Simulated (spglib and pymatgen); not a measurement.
Space group Fm-3m (No. 225); a = 10.9382 Å, b = 10.9382 Å, c = 10.9382 Å, α = 90.00°, β = 90.00°, γ = 90.00°

| atom | site | symmetry | x | y | z |
|---|---|---|---|---|---|
| Cs | 8c | -43m | 0.2500 | 0.2500 | 0.2500 |
| Na | 4b | m-3m | 0.5000 | 0.5000 | 0.5000 |
| Yb | 4a | m-3m | 0.0000 | 0.0000 | 0.0000 |
| Cl | 24e | 4m.m | 0.0000 | 0.0000 | 0.2461 |

With the formal charges Cs +1, Na +1, Yb +3, Cl -1, give the electrostatic site potentials and the Ewald energy per formula unit.

Ewald energy -70.55 eV per Cs2NaYbCl6 (-6807 kJ/mol). Potentials: Cs (8c) -7.09 V, Na (4b) -11.32 V, Yb (4a) -21.29 V, Cl (24e) 8.62 V (zero of potential: the cell average). This is the point-charge term alone, without repulsion, polarisation or covalency.

Coordinates from mp-567172 of the Materials Project (computed, not measured). Worked out with spglib and pymatgen to 0.01 Å.
